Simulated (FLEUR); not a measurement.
# 1 ML Co on W(110), 1 substrate layers: a ladder in the k mesh, part 2 of 2

Wanted: the cheapest choice of the k mesh that holds the magnetic results of 1 ML Co on W(110), 1 substrate layers.

FLEUR MaX-R8.1; PBEsol; all-electron FLAPW film, Dirac cores, scalar-relativistic bands.

So far, largest spin moment in the muffin-tin sphere (μB): step 2 (rung 1 (mesh 4×4×1), start ferro +) 1.68; step 3 (rung 1 (mesh 2×4×1), start antiferro q=(1/2,1/2,0) +-) 1.37; step 4 (rung 2 (mesh 6×6×1), start ferro +) 1.60; step 5 (rung 2 (mesh 3×6×1), start antiferro q=(1/2,1/2,0) +-) 1.37; step 6 (rung 3 (mesh 8×8×1), start ferro +) 1.69.

## 7. Rung 3 (mesh 4×8×1), start antiferro q=(1/2,1/2,0) +-

The k list default-1 (kpts.xml, not shown) is a Γ-centred 4×8×1 mesh.

Contents of inp.xml:

```
<?xml version="1.0" encoding="UTF-8" standalone="no"?>
<fleurInput fleurInputVersion="0.39">
   <comment>
      CoW
   </comment>
   <calculationSetup>
      <cutoffs Kmax="3.6" Gmax="10.8" GmaxXC="10.8" numbands="0"/>
      <scfLoop itmax="120" minDistance="0.00002" maxIterBroyd="15" imix="Anderson" alpha="0.03" precondParam="0.0" spinf="2.0" sdNocoIR="T"/>
      <coreElectrons ctail="T" frcor="F" kcrel="1" coretail_lmax="0"/>
      <xcFunctional name="PBEs" relativisticCorrections="F"/>
      <magnetism jspins="2"/>
      <soc l_soc="F" theta="0.0" phi="0.0" spav="F"/>
      <expertModes spex="0" secvar="F"/>
      <geometryOptimization l_f="F" forcealpha="1.0" forcemix="BFGS" epsdisp="0.00001" epsforce="0.00001"/>
      <ldaU l_linMix="F" mixParam="0.05" spinf="1.0"/>
   </calculationSetup>
   <cell>
      <bzIntegration valenceElectrons="62.0" mode="hist" fermiSmearingEnergy="0.00183747">
         <kPointListSelection listName="default-1"/>
         <xi:include xmlns:xi="http://www.w3.org/2001/XInclude" href="kpts.xml"> </xi:include>
      </bzIntegration>
      <xi:include xmlns:xi="http://www.w3.org/2001/XInclude" href="sym.xml"> </xi:include>
      <filmLattice scale="1.0" dVac="9.45" dTilda="11.95">
         <bravaisMatrixFilm>
            <row-1>    5.9803973692603734    -8.4575599775012797</row-1>
            <row-2>    5.9803973692603734     0.0000000000000000</row-2>
         </bravaisMatrixFilm>
         <vacuumEnergyParameters vacuum="1" spinUp="-.25" spinDown="-.25"/>
         <vacuumEnergyParameters vacuum="2" spinUp="-.25" spinDown="-.25"/>
      </filmLattice>
   </cell>
   <atomSpecies>
      <species name="Tungsten (W)" element="W" atomicNumber="74">
         <mtSphere radius="2.35" gridPoints="777" logIncrement="0.017"/>
         <atomicCutoffs lmax="8" lnonsphr="6"/>
         <electronConfig flipSpins="F">
            <coreConfig>(1s1/2) (2s1/2) (2p1/2) (2p3/2) (3s1/2) (3p1/2) (3p3/2) (4s1/2) (3d3/2) (3d5/2) (4p1/2) (4p3/2) (4d3/2) (4d5/2) (4f5/2) (4f7/2)</coreConfig>
            <valenceConfig>(5s1/2) (5p1/2) (5p3/2) (6s1/2) (5d3/2) (5d5/2)</valenceConfig>
            <stateOccupation state="(5d3/2)" spinUp="0.800000" spinDown="0.800000"/>
            <stateOccupation state="(5d5/2)" spinUp="1.200000" spinDown="1.200000"/>
         </electronConfig>
         <energyParameters s="6" p="6" d="5" f="5"/>
         <lo type="SCLO" l="0" n="5" eDeriv="0"/>
         <lo type="SCLO" l="1" n="5" eDeriv="0"/>
      </species>
      <species name="Cobalt (Co2.000" element="Co" atomicNumber="27">
         <mtSphere radius="2.35" gridPoints="777" logIncrement="0.016"/>
         <atomicCutoffs lmax="8" lnonsphr="6"/>
         <electronConfig flipSpins="F">
            <coreConfig>(1s1/2) (2s1/2) (2p1/2) (2p3/2)</coreConfig>
            <valenceConfig>(3s1/2) (3p1/2) (3p3/2) (4s1/2) (3d3/2) (3d5/2)</valenceConfig>
            <stateOccupation state="(3d3/2)" spinUp="1.5" spinDown="1.3"/>
            <stateOccupation state="(3d5/2)" spinUp="3.0" spinDown="1.2"/>
         </electronConfig>
         <energyParameters s="4" p="4" d="3" f="4"/>
         <lo type="SCLO" l="0" n="3" eDeriv="0"/>
         <lo type="SCLO" l="1" n="3" eDeriv="0"/>
      </species>
      <species name="Cobalt (Co-2.000" element="Co" atomicNumber="27">
         <mtSphere radius="2.35" gridPoints="777" logIncrement="0.016"/>
         <atomicCutoffs lmax="8" lnonsphr="6"/>
         <electronConfig flipSpins="F">
            <coreConfig>(1s1/2) (2s1/2) (2p1/2) (2p3/2)</coreConfig>
            <valenceConfig>(3s1/2) (3p1/2) (3p3/2) (4s1/2) (3d3/2) (3d5/2)</valenceConfig>
            <stateOccupation state="(3d3/2)" spinUp="1.3" spinDown="1.5"/>
            <stateOccupation state="(3d5/2)" spinUp="1.2" spinDown="3.0"/>
         </electronConfig>
         <energyParameters s="4" p="4" d="3" f="4"/>
         <lo type="SCLO" l="0" n="3" eDeriv="0"/>
         <lo type="SCLO" l="1" n="3" eDeriv="0"/>
      </species>
   </atomSpecies>
   <atomGroups>
      <atomGroup species="Tungsten (W)">
         <filmPos label="                   1">.0000000000 .0000000000 -1.9734669799</filmPos>
         <force calculate="T" relaxXYZ="TTT"/>
      </atomGroup>
      <atomGroup species="Tungsten (W)">
         <filmPos label="                   2">1.000/2.000 .0000000000 -1.9734669799</filmPos>
         <force calculate="T" relaxXYZ="TTT"/>
      </atomGroup>
      <atomGroup species="Cobalt (Co2.000">
         <filmPos label="                   3">.0000000000 1.000/2.000 1.9734669799</filmPos>
         <force calculate="T" relaxXYZ="TTT"/>
      </atomGroup>
      <atomGroup species="Cobalt (Co-2.000">
         <filmPos label="                   4">1.000/2.000 1.000/2.000 1.9734669799</filmPos>
         <force calculate="T" relaxXYZ="TTT"/>
      </atomGroup>
   </atomGroups>
   <output dos="F" band="F" slice="F">
      <bandDOS minEnergy="-.5*Htr" maxEnergy="0.5*Htr" sigma="0.015" storeEVData="T"/>
      <plotting iplot="0" polar="F">
         <plot TwoD="T" vec1="  1.0  0.0  0.0" vec2="  0.0  1.0  0.0" vec3="  0.0  0.0  1.0" zero="  0.0  0.0 -0.5" file="plot"/>
      </plotting>
      <moessbauerParams electricFieldGradient="F" isomerShift="F" coreHyperfine="F" valenceHyperfine="F"/>
   </output>
</fleurInput>
```

Contents of crystal.txt:

```
CoW
&input film=T cartesian=F /
3.16469000000  -4.47554800000  0.00000000000
3.16469000000  0.00000000000  0.00000000000
0.00000000000  0.00000000000  1.00000000000
1.8897261246
1.0 1.0 1.0

4
74 0.00000000000  0.00000000000  -1.97346697988
74 0.50000000000  0.00000000000  -1.97346697988
27 0.00000000000  0.50000000000  1.97346697988 : 2.000
27 0.50000000000  0.50000000000  1.97346697988 : -2.000

&kpt div1=4 div2=8 div3=1 gamma=T /
```

Started as:

```
$ OMP_NUM_THREADS=1 inpgen -f crystal.txt > inpgen.log  # inp.xml is then edited as shown
$ OMP_NUM_THREADS=1 mpirun -n 4 fleur_MPI > fleur.log
```

It took 3.4 min on 4 MPI ranks of Arm Neoverse V1, shared host; peak memory 0.69 GiB.

Numbers from this step:

```yaml
free_energy: -955312.2745 eV
program_s_band_gap_on_this_mesh_in_a_metal_only_a_level_spacing: 4.85e-8 eV
magnetization: 0 μB
final_state: antiferromagnetic
largest_moment: 1.381 μB
```

This start lies +139.0 meV a seeded atom from the first, a change of +14.0 meV since rung 2; its largest moment is 1.38 μB.

## 8. Rung 4 (mesh 10×10×1), start ferro +

The k list default-1 (kpts.xml, not shown) is a Γ-centred 10×10×1 mesh.

Edit inp.xml of step 7 so:

```diff
@@ -17,3 +17,3 @@
    <cell>
-      <bzIntegration valenceElectrons="62.0" mode="hist" fermiSmearingEnergy="0.00183747">
+      <bzIntegration valenceElectrons="31.0" mode="hist" fermiSmearingEnergy="0.00183747">
          <kPointListSelection listName="default-1"/>
@@ -24,4 +24,4 @@
          <bravaisMatrixFilm>
-            <row-1>    5.9803973692603734    -8.4575599775012797</row-1>
-            <row-2>    5.9803973692603734     0.0000000000000000</row-2>
+            <row-1>    2.9901986846301867    -4.2287799887506399</row-1>
+            <row-2>    2.9901986846301867     4.2287799887506399</row-2>
          </bravaisMatrixFilm>
@@ -58,15 +58,2 @@
       </species>
-      <species name="Cobalt (Co-2.000" element="Co" atomicNumber="27">
-         <mtSphere radius="2.35" gridPoints="777" logIncrement="0.016"/>
-         <atomicCutoffs lmax="8" lnonsphr="6"/>
-         <electronConfig flipSpins="F">
-            <coreConfig>(1s1/2) (2s1/2) (2p1/2) (2p3/2)</coreConfig>
-            <valenceConfig>(3s1/2) (3p1/2) (3p3/2) (4s1/2) (3d3/2) (3d5/2)</valenceConfig>
-            <stateOccupation state="(3d3/2)" spinUp="1.3" spinDown="1.5"/>
-            <stateOccupation state="(3d5/2)" spinUp="1.2" spinDown="3.0"/>
-         </electronConfig>
-         <energyParameters s="4" p="4" d="3" f="4"/>
-         <lo type="SCLO" l="0" n="3" eDeriv="0"/>
-         <lo type="SCLO" l="1" n="3" eDeriv="0"/>
-      </species>
    </atomSpecies>
@@ -77,12 +64,4 @@
       </atomGroup>
-      <atomGroup species="Tungsten (W)">
-         <filmPos label="                   2">1.000/2.000 .0000000000 -1.9734669799</filmPos>
-         <force calculate="T" relaxXYZ="TTT"/>
-      </atomGroup>
       <atomGroup species="Cobalt (Co2.000">
-         <filmPos label="                   3">.0000000000 1.000/2.000 1.9734669799</filmPos>
-         <force calculate="T" relaxXYZ="TTT"/>
-      </atomGroup>
-      <atomGroup species="Cobalt (Co-2.000">
-         <filmPos label="                   4">1.000/2.000 1.000/2.000 1.9734669799</filmPos>
+         <filmPos label="                   2">1.000/2.000 1.000/2.000 1.9734669799</filmPos>
          <force calculate="T" relaxXYZ="TTT"/>
```

Contents of crystal.txt:

```
CoW
&input film=T cartesian=F /
1.58234500000  -2.23777400000  0.00000000000
1.58234500000  2.23777400000  0.00000000000
0.00000000000  0.00000000000  1.00000000000
1.8897261246
1.0 1.0 1.0

2
74 0.00000000000  0.00000000000  -1.97346697988
27 0.50000000000  0.50000000000  1.97346697988 : 2.000

&kpt div1=10 div2=10 div3=1 gamma=T /
```

Wall time 57 s (4 MPI ranks); peak memory 0.34 GiB.

Read from the output:

- free energy: -477656.2526 eV
- program's band gap on this mesh (in a metal only a level spacing): 0.03539 eV
- magnetization: 1.591 μB
- final state: ferromagnetic
- largest moment: 1.654 μB

The largest moment moves by -0.04 μB from rung 3, at 1.2 times its CPU time.

## 9. Rung 4 (mesh 5×10×1), start antiferro q=(1/2,1/2,0) +-

The k list default-1 (kpts.xml, not shown) is a Γ-centred 5×10×1 mesh.

Edit inp.xml of step 8 so:

```diff
@@ -17,3 +17,3 @@
    <cell>
-      <bzIntegration valenceElectrons="31.0" mode="hist" fermiSmearingEnergy="0.00183747">
+      <bzIntegration valenceElectrons="62.0" mode="hist" fermiSmearingEnergy="0.00183747">
          <kPointListSelection listName="default-1"/>
@@ -24,4 +24,4 @@
          <bravaisMatrixFilm>
-            <row-1>    2.9901986846301867    -4.2287799887506399</row-1>
-            <row-2>    2.9901986846301867     4.2287799887506399</row-2>
+            <row-1>    5.9803973692603734    -8.4575599775012797</row-1>
+            <row-2>    5.9803973692603734     0.0000000000000000</row-2>
          </bravaisMatrixFilm>
@@ -58,2 +58,15 @@
       </species>
+      <species name="Cobalt (Co-2.000" element="Co" atomicNumber="27">
+         <mtSphere radius="2.35" gridPoints="777" logIncrement="0.016"/>
+         <atomicCutoffs lmax="8" lnonsphr="6"/>
+         <electronConfig flipSpins="F">
+            <coreConfig>(1s1/2) (2s1/2) (2p1/2) (2p3/2)</coreConfig>
+            <valenceConfig>(3s1/2) (3p1/2) (3p3/2) (4s1/2) (3d3/2) (3d5/2)</valenceConfig>
+            <stateOccupation state="(3d3/2)" spinUp="1.3" spinDown="1.5"/>
+            <stateOccupation state="(3d5/2)" spinUp="1.2" spinDown="3.0"/>
+         </electronConfig>
+         <energyParameters s="4" p="4" d="3" f="4"/>
+         <lo type="SCLO" l="0" n="3" eDeriv="0"/>
+         <lo type="SCLO" l="1" n="3" eDeriv="0"/>
+      </species>
    </atomSpecies>
@@ -64,4 +77,12 @@
       </atomGroup>
+      <atomGroup species="Tungsten (W)">
+         <filmPos label="                   2">1.000/2.000 .0000000000 -1.9734669799</filmPos>
+         <force calculate="T" relaxXYZ="TTT"/>
+      </atomGroup>
       <atomGroup species="Cobalt (Co2.000">
-         <filmPos label="                   2">1.000/2.000 1.000/2.000 1.9734669799</filmPos>
+         <filmPos label="                   3">.0000000000 1.000/2.000 1.9734669799</filmPos>
+         <force calculate="T" relaxXYZ="TTT"/>
+      </atomGroup>
+      <atomGroup species="Cobalt (Co-2.000">
+         <filmPos label="                   4">1.000/2.000 1.000/2.000 1.9734669799</filmPos>
          <force calculate="T" relaxXYZ="TTT"/>
```

Contents of crystal.txt:

```
CoW
&input film=T cartesian=F /
3.16469000000  -4.47554800000  0.00000000000
3.16469000000  0.00000000000  0.00000000000
0.00000000000  0.00000000000  1.00000000000
1.8897261246
1.0 1.0 1.0

4
74 0.00000000000  0.00000000000  -1.97346697988
74 0.50000000000  0.00000000000  -1.97346697988
27 0.00000000000  0.50000000000  1.97346697988 : 2.000
27 0.50000000000  0.50000000000  1.97346697988 : -2.000

&kpt div1=5 div2=10 div3=1 gamma=T /
```

The job ended after 4.4 min (4 MPI ranks; peak memory 0.69 GiB; 18 min of CPU time).

Read from the output:

```
free energy                                                       : -955312.2498 eV
program's band gap on this mesh (in a metal only a level spacing) : 9.07e-8 eV
magnetization                                                     : 0 μB
final state                                                       : antiferromagnetic
largest moment                                                    : 1.347 μB
```

This start lies +127.7 meV a seeded atom from the first, a change of -11.3 meV since rung 3; its largest moment is 1.35 μB.

## 10. Rung 5 (mesh 14×14×1), start ferro +

The k list default-1 (kpts.xml, not shown) is a Γ-centred 14×14×1 mesh.

Edit inp.xml of step 9 so:

```diff
@@ -17,3 +17,3 @@
    <cell>
-      <bzIntegration valenceElectrons="62.0" mode="hist" fermiSmearingEnergy="0.00183747">
+      <bzIntegration valenceElectrons="31.0" mode="hist" fermiSmearingEnergy="0.00183747">
          <kPointListSelection listName="default-1"/>
@@ -24,4 +24,4 @@
          <bravaisMatrixFilm>
-            <row-1>    5.9803973692603734    -8.4575599775012797</row-1>
-            <row-2>    5.9803973692603734     0.0000000000000000</row-2>
+            <row-1>    2.9901986846301867    -4.2287799887506399</row-1>
+            <row-2>    2.9901986846301867     4.2287799887506399</row-2>
          </bravaisMatrixFilm>
@@ -58,15 +58,2 @@
       </species>
-      <species name="Cobalt (Co-2.000" element="Co" atomicNumber="27">
-         <mtSphere radius="2.35" gridPoints="777" logIncrement="0.016"/>
-         <atomicCutoffs lmax="8" lnonsphr="6"/>
-         <electronConfig flipSpins="F">
-            <coreConfig>(1s1/2) (2s1/2) (2p1/2) (2p3/2)</coreConfig>
-            <valenceConfig>(3s1/2) (3p1/2) (3p3/2) (4s1/2) (3d3/2) (3d5/2)</valenceConfig>
-            <stateOccupation state="(3d3/2)" spinUp="1.3" spinDown="1.5"/>
-            <stateOccupation state="(3d5/2)" spinUp="1.2" spinDown="3.0"/>
-         </electronConfig>
-         <energyParameters s="4" p="4" d="3" f="4"/>
-         <lo type="SCLO" l="0" n="3" eDeriv="0"/>
-         <lo type="SCLO" l="1" n="3" eDeriv="0"/>
-      </species>
    </atomSpecies>
@@ -77,12 +64,4 @@
       </atomGroup>
-      <atomGroup species="Tungsten (W)">
-         <filmPos label="                   2">1.000/2.000 .0000000000 -1.9734669799</filmPos>
-         <force calculate="T" relaxXYZ="TTT"/>
-      </atomGroup>
       <atomGroup species="Cobalt (Co2.000">
-         <filmPos label="                   3">.0000000000 1.000/2.000 1.9734669799</filmPos>
-         <force calculate="T" relaxXYZ="TTT"/>
-      </atomGroup>
-      <atomGroup species="Cobalt (Co-2.000">
-         <filmPos label="                   4">1.000/2.000 1.000/2.000 1.9734669799</filmPos>
+         <filmPos label="                   2">1.000/2.000 1.000/2.000 1.9734669799</filmPos>
          <force calculate="T" relaxXYZ="TTT"/>
```

Contents of crystal.txt:

```
CoW
&input film=T cartesian=F /
1.58234500000  -2.23777400000  0.00000000000
1.58234500000  2.23777400000  0.00000000000
0.00000000000  0.00000000000  1.00000000000
1.8897261246
1.0 1.0 1.0

2
74 0.00000000000  0.00000000000  -1.97346697988
27 0.50000000000  0.50000000000  1.97346697988 : 2.000

&kpt div1=14 div2=14 div3=1 gamma=T /
```

Wall time 77 s (4 MPI ranks); peak memory 0.31 GiB; 5.1 min of CPU time.

This step gave:

* free energy: -477656.2618 eV
* program's band gap on this mesh (in a metal only a level spacing): 0.005293 eV
* magnetization: 1.636 μB
* final state: ferromagnetic
* largest moment: 1.679 μB

The largest moment moves by +0.03 μB from rung 4, at 1.4 times its CPU time.

## 11. Rung 5 (mesh 7×14×1), start antiferro q=(1/2,1/2,0) +-

The k list default-1 (kpts.xml, not shown) is a Γ-centred 7×14×1 mesh.

Edit inp.xml of step 10 so:

```diff
@@ -17,3 +17,3 @@
    <cell>
-      <bzIntegration valenceElectrons="31.0" mode="hist" fermiSmearingEnergy="0.00183747">
+      <bzIntegration valenceElectrons="62.0" mode="hist" fermiSmearingEnergy="0.00183747">
          <kPointListSelection listName="default-1"/>
@@ -24,4 +24,4 @@
          <bravaisMatrixFilm>
-            <row-1>    2.9901986846301867    -4.2287799887506399</row-1>
-            <row-2>    2.9901986846301867     4.2287799887506399</row-2>
+            <row-1>    5.9803973692603734    -8.4575599775012797</row-1>
+            <row-2>    5.9803973692603734     0.0000000000000000</row-2>
          </bravaisMatrixFilm>
@@ -58,2 +58,15 @@
       </species>
+      <species name="Cobalt (Co-2.000" element="Co" atomicNumber="27">
+         <mtSphere radius="2.35" gridPoints="777" logIncrement="0.016"/>
+         <atomicCutoffs lmax="8" lnonsphr="6"/>
+         <electronConfig flipSpins="F">
+            <coreConfig>(1s1/2) (2s1/2) (2p1/2) (2p3/2)</coreConfig>
+            <valenceConfig>(3s1/2) (3p1/2) (3p3/2) (4s1/2) (3d3/2) (3d5/2)</valenceConfig>
+            <stateOccupation state="(3d3/2)" spinUp="1.3" spinDown="1.5"/>
+            <stateOccupation state="(3d5/2)" spinUp="1.2" spinDown="3.0"/>
+         </electronConfig>
+         <energyParameters s="4" p="4" d="3" f="4"/>
+         <lo type="SCLO" l="0" n="3" eDeriv="0"/>
+         <lo type="SCLO" l="1" n="3" eDeriv="0"/>
+      </species>
    </atomSpecies>
@@ -64,4 +77,12 @@
       </atomGroup>
+      <atomGroup species="Tungsten (W)">
+         <filmPos label="                   2">1.000/2.000 .0000000000 -1.9734669799</filmPos>
+         <force calculate="T" relaxXYZ="TTT"/>
+      </atomGroup>
       <atomGroup species="Cobalt (Co2.000">
-         <filmPos label="                   2">1.000/2.000 1.000/2.000 1.9734669799</filmPos>
+         <filmPos label="                   3">.0000000000 1.000/2.000 1.9734669799</filmPos>
+         <force calculate="T" relaxXYZ="TTT"/>
+      </atomGroup>
+      <atomGroup species="Cobalt (Co-2.000">
+         <filmPos label="                   4">1.000/2.000 1.000/2.000 1.9734669799</filmPos>
          <force calculate="T" relaxXYZ="TTT"/>
```

Contents of crystal.txt:

```
CoW
&input film=T cartesian=F /
3.16469000000  -4.47554800000  0.00000000000
3.16469000000  0.00000000000  0.00000000000
0.00000000000  0.00000000000  1.00000000000
1.8897261246
1.0 1.0 1.0

4
74 0.00000000000  0.00000000000  -1.97346697988
74 0.50000000000  0.00000000000  -1.97346697988
27 0.00000000000  0.50000000000  1.97346697988 : 2.000
27 0.50000000000  0.50000000000  1.97346697988 : -2.000

&kpt div1=7 div2=14 div3=1 gamma=T /
```

Wall time 6.7 min (4 MPI ranks); peak memory 0.72 GiB.

Read from the output:

```yaml
free_energy: -955312.2667 eV
program_s_band_gap_on_this_mesh_in_a_metal_only_a_level_spacing: 7.60e-9 eV
magnetization: 0 μB
final_state: antiferromagnetic
largest_moment: 1.349 μB
```

This start lies +128.4 meV a seeded atom from the first, a change of +0.7 meV since rung 4; its largest moment is 1.35 μB.

## 12. The rungs together

Ladder, by row:

| rung | mesh | state from the first start | state from the second start | second less first (meV a seeded atom) | moment, first (μB) | moment, second (μB) | CPU time (s), all starts |
| --- | --- | --- | --- | --- | --- | --- | --- |
| 1 | 4x4x1 | ferromagnetic | antiferromagnetic | 100.7 | 1.679 | 1.368 | 401.2 |
| 2 | 6x6x1 | ferromagnetic | antiferromagnetic | 125 | 1.6 | 1.373 | 812 |
| 3 | 8x8x1 | ferromagnetic | antiferromagnetic | 139 | 1.694 | 1.381 | 1015 |
| 4 | 10x10x1 | ferromagnetic | antiferromagnetic | 127.7 | 1.654 | 1.347 | 1294 |
| 5 | 14x14x1 | ferromagnetic | antiferromagnetic | 128.4 | 1.679 | 1.349 | 1906 |

## 13. Results

```yaml
range_of_the_moment_in_the_table_first_start: 1.60 to 1.69 μB
range_of_cpu_time: 6.7 min to 32 min
range_of_the_energy_difference: 101 to 139 meV a seeded atom
first_rung_from_which_all_stay_within_6p4_mev_of_the_last_moments_within_0p06_mu_b: 4
```

What this shows: From rung 4 on the result stays within 0.68 meV of the last rung, inside the margin of 6.4 meV (5 % of the last value, 2 meV at least; moments within 0.06 μB), at 68 % of the last rung's cost. The first start ends lower on every rung, so the sign of the difference is steady; whether functional and cell give the true order is another matter. Differences are of free energies, so a wide smearing enters them. With one substrate layer the cell is a free-standing, unrelaxed film and no surface.

[Logs and program files are shortened in this print: banners, set-up blocks, solver, clock and traceback lines can be left out without a mark of their own.]

[Logs are printed without paths, hosts, clocks, repeated set-up lines and the standing remarks that a program may print on its own settings, such as how far it seeks lower states.]

[Hosts, paths, dates, database ids (printed as entryN), source tags and the programs' standing remarks are cut or masked in the printed files.]

[Where a cell is said to come from a database of computed structures, the database is the Materials Project.]
